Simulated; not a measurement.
Subject: the energy of the reaction as written. Reaction: 2 cell B + Al (fcc) → cell A. A negative value means that the right-hand side lies lower.

Cell A: a cell of composition Al73, 2.67 g/cm³, strained in plane, with a, b and their angle held at those of Al (fcc, Fm-3m); spin state with PBE: run without spin, k-point mesh 6×4×2.
```
Al
1.0
    5.71398     0.00012     0.10738
    0.00018     8.57247    -0.01873
    0.46592    -0.05418    25.01600
Al
73
Cartesian
  0.21768   8.36915   0.65933
  0.11439   5.59907   4.61873
  2.95016   1.79543   6.00722
  2.86584   7.62126  10.08623
  2.80407   3.46358  12.08413
  1.56158   6.95798   2.64028
  1.55088   3.17930   3.95015
  1.48470   5.07248   9.27686
  1.44650   1.47700  10.50251
  1.61148   2.17898   1.26005
  1.53558   7.95417   5.31702
  1.51550   4.19196   6.59421
  1.48933   0.36943   7.95797
  1.37626   5.91851  11.78366
  2.98242   4.62170   2.01106
  2.98501   0.79265   3.36970
  0.07098   6.56926   7.32745
  0.05746   2.80430   8.56388
  1.32444   1.00015  13.06875
  1.26198   3.89267  16.97019
  1.23021   7.68786  18.25988
  1.11456   1.82682  22.26003
  2.05714   6.00539  24.74711
  2.72683   2.50173  14.95730
  2.71039   6.27302  16.31640
  2.46398   4.50591  21.93936
  2.84696   8.15716  23.01999
  2.75414   7.28379  13.72115
  2.67343   1.54558  17.66375
  2.67542   5.29148  18.97581
  2.62156   0.50367  20.25219
  3.49803   3.60213  24.36203
  1.30999   4.82148  14.29838
  1.28457   0.11241  15.70627
  1.22545   2.97823  19.71647
  1.27839   6.72012  20.85385
  2.98611   8.32758   0.73705
  2.97206   5.60255   4.67407
  0.09554   1.79208   5.95656
  5.72217   7.62257  10.13951
  5.66205   3.46386  12.14397
  4.43170   6.97117   2.68205
  4.41256   3.22434   4.07103
  4.34327   5.07162   9.34061
  4.30685   1.47583  10.55893
  4.46512   2.27196   1.53070
  4.39004   7.95836   5.36014
  4.37258   4.20156   6.66712
  4.34809   0.36528   8.00739
  4.22844   5.92299  11.83800
  5.88993   4.63151   2.03639
  5.85430   0.79404   3.42733
  2.92853   6.57115   7.38339
  2.91278   2.80202   8.61544
  4.17872   1.00007  13.13220
  4.12681   3.90486  16.97632
  4.09926   7.67124  18.34646
  3.80661   2.12648  22.03862
  4.88627   5.88560  25.01862
  5.58957   2.49801  15.01537
  5.56592   6.26985  16.36716
  5.38929   4.48026  21.92214
  5.80069   7.52771  23.12078
  5.61021   7.28401  13.77045
  5.54519   1.53459  17.74390
  5.52397   5.30981  19.05184
  5.47111   0.51010  20.38377
  6.40886   3.59964  24.41422
  4.16949   4.82226  14.33587
  4.14662   0.11164  15.77513
  4.09518   3.00666  19.60095
  4.07571   6.70781  21.03367
  4.91098   1.23689  24.14393
```

Cell B: a cell of composition Al36, 2.66 g/cm³, strained in plane, with a, b and their angle held at those of Al (fcc, Fm-3m); spin state with PBE: run without spin, k-point mesh 13×4×2.
```yaml
crystal:
  lattice:
    - [2.85750, 0.00000, 0.00000]
    - [0.00000, 8.57249, 0.00000]
    - [0.00000, 0.00000, 24.76139]
  atoms:
    - { symbol: Al, position: [0.91508, 0.00226, 0.02163] }
    - { symbol: Al, position: [0.91495, 0.66854, 0.18052] }
    - { symbol: Al, position: [0.91491, 0.22402, 0.23520] }
    - { symbol: Al, position: [0.91537, 0.90113, 0.40297] }
    - { symbol: Al, position: [0.91845, 0.40171, 0.48563] }
    - { symbol: Al, position: [0.41509, 0.82792, 0.09825] }
    - { symbol: Al, position: [0.41496, 0.38637, 0.15372] }
    - { symbol: Al, position: [0.41457, 0.60801, 0.36742] }
    - { symbol: Al, position: [0.41523, 0.18784, 0.41843] }
    - { symbol: Al, position: [0.41507, 0.26820, 0.04875] }
    - { symbol: Al, position: [0.41495, 0.94172, 0.20841] }
    - { symbol: Al, position: [0.41492, 0.50422, 0.25948] }
    - { symbol: Al, position: [0.41509, 0.05645, 0.31549] }
    - { symbol: Al, position: [0.41789, 0.68860, 0.47051] }
    - { symbol: Al, position: [0.91515, 0.55401, 0.07336] }
    - { symbol: Al, position: [0.91504, 0.10610, 0.12950] }
    - { symbol: Al, position: [0.91496, 0.78230, 0.29066] }
    - { symbol: Al, position: [0.91483, 0.34215, 0.34022] }
    - { symbol: Al, position: [0.41826, 0.10885, 0.52163] }
    - { symbol: Al, position: [0.41839, 0.44257, 0.68052] }
    - { symbol: Al, position: [0.41843, 0.88709, 0.73520] }
    - { symbol: Al, position: [0.41797, 0.20998, 0.90297] }
    - { symbol: Al, position: [0.41488, 0.70940, 0.98563] }
    - { symbol: Al, position: [0.91824, 0.28319, 0.59825] }
    - { symbol: Al, position: [0.91837, 0.72474, 0.65372] }
    - { symbol: Al, position: [0.91876, 0.50310, 0.86742] }
    - { symbol: Al, position: [0.91810, 0.92327, 0.91843] }
    - { symbol: Al, position: [0.91826, 0.84291, 0.54875] }
    - { symbol: Al, position: [0.91839, 0.16939, 0.70841] }
    - { symbol: Al, position: [0.91841, 0.60689, 0.75948] }
    - { symbol: Al, position: [0.91824, 0.05466, 0.81549] }
    - { symbol: Al, position: [0.91544, 0.42251, 0.97051] }
    - { symbol: Al, position: [0.41818, 0.55710, 0.57336] }
    - { symbol: Al, position: [0.41829, 0.00501, 0.62950] }
    - { symbol: Al, position: [0.41837, 0.32881, 0.79066] }
    - { symbol: Al, position: [0.41850, 0.76896, 0.84022] }
```

Reference: Al (fcc, Fm-3m), 1 atom in the cell, the relaxed perfect crystal repeated, atoms not moved again, k-point mesh 13×4×53 on the run's own vectors.

All numbers come from an electronic-structure code, plane waves with PAW, the program's default PAW set, cutoff 420 eV, 500 eV for r2SCAN. The structures are at rest with PBE, within the held lattices; other levels are single points on them. Neutral cells; Fermi-Dirac smearing of at most 0.10 eV in the solids, energies taken to zero width. The lattices are those relaxed with PBE or held as stated, so at other levels the solids can be strained, which adds to the spread. Larger cells are relaxed from a start prepared with the learned potential CHGNet, on a coarser mesh till forces fall under 0.03 eV/Å, which some starts already meet. A dispersion term (D3(BJ), or D4 for r2SCAN) was computed beside these levels and is taken off wherever the name lacks it. The PAW files were made for PBE and serve at the other functionals too. Space groups of crystals are read within 0.01 Å. Nuclei at rest; no vibrational terms. The structures are the rest points that the relaxations reached, not proven lowest. No correction for cell size. The cells' k-point meshes differ in density, so the last digit is unsettled. Cell B has symmetry P2₁2₁2₁ within 0.02 Å and got no random move, so less symmetric positions, which may lie lower, weren't tried.

Levels: PBE, PBE+D3(BJ), LDA, PBEsol, r2SCAN, r2SCAN+D4.

Task: At which levels does the right-hand side lie lower?

Result: uphill: PBE (0.37), PBE+D3(BJ) (0.27), LDA (0.22), PBEsol (0.32), r2SCAN (0.33), r2SCAN+D4 (0.30) (values in eV; within 0.10 eV of zero counts as too close to call). The levels shown span 0.15 eV, from LDA (0.22) to PBE (0.37).
